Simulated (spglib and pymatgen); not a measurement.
LiSb(MoO$_{4}$)$_{2}$: a form to analyse

```
LiSb(MoO4)2
1.0
   11.05035    -2.51096     0.00000
   11.05035     2.51096     0.00000
   -1.01547     0.00000     5.54161
Li Sb Mo O
2 2 4 16
Direct
  0.50000   0.00000   0.50000
  0.00000   0.50000   0.00000
  0.68786   0.31214   0.75000
  0.31214   0.68786   0.25000
  0.11056   0.61402   0.71774
  0.88944   0.38598   0.28226
  0.38598   0.88944   0.78226
  0.61402   0.11056   0.21774
  0.38622   0.29264   0.54145
  0.61378   0.70736   0.45855
  0.70736   0.61378   0.95855
  0.29264   0.38622   0.04145
  0.88446   0.69622   0.71304
  0.11554   0.30378   0.28696
  0.30378   0.11554   0.78696
  0.69622   0.88446   0.21304
  0.05711   0.15163   0.49219
  0.94289   0.84837   0.50781
  0.84837   0.94289   0.00781
  0.15163   0.05711   0.99219
  0.45954   0.64448   0.61773
  0.54046   0.35552   0.38227
  0.35552   0.54046   0.88227
  0.64448   0.45954   0.11773
```

**Question.** Give the reciprocal lattice vectors (with 2π) and the volume of the Brillouin zone.

**Answer.** rows in 1/Å:
```
 0.2843  -1.2512   0.0521
 0.2843   1.2512   0.0521
 0.0000   0.0000   1.1338
```

Zone volume 0.8066 Å⁻³.

**Question.** How many irreducible k-points remain of a Γ-centred 5×5×4 mesh, with time reversal?

**Answer.** 33 of 100.

The structure is the DFT-relaxed one (GGA, GGA+U or r2SCAN) of Materials Project entry mp-836278. By spglib and pymatgen, symprec 0.01 Å.
